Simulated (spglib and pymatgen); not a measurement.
## CeAlSi2 structure problem

CeAlSi2: trigonal, a = 4.1445 Å, b = 4.1445 Å, c = 10.9144 Å, α = 90.00°, β = 90.00°, γ = 120.00°.

Q: Compute d for (231) and (3 2 -1) and their interplanar angle.

A: d(231) = 0.821 Å, d(3 2 -1) = 0.821 Å, angle between normals 15.7°; both lie in the zone [-1 1 -1].

Q: Give the spacings of the planes (212) and (-2 3 0) and the angle between them.

A: d(212) = 1.317 Å, d(-2 3 0) = 1.357 Å, angle between normals 82.0°; both lie in the zone [-3 -2 4].

Q: Give the spacings of the planes (103) and (-1 0 2) and the angle between them.

A: d(103) = 2.555 Å, d(-1 0 2) = 2.999 Å, angle between normals 102.1°; both lie in the zone [0 -1 0].

Coordinates from mp-9400 of the Materials Project (computed, not measured). Analysis: spglib and pymatgen, 0.01 Å.
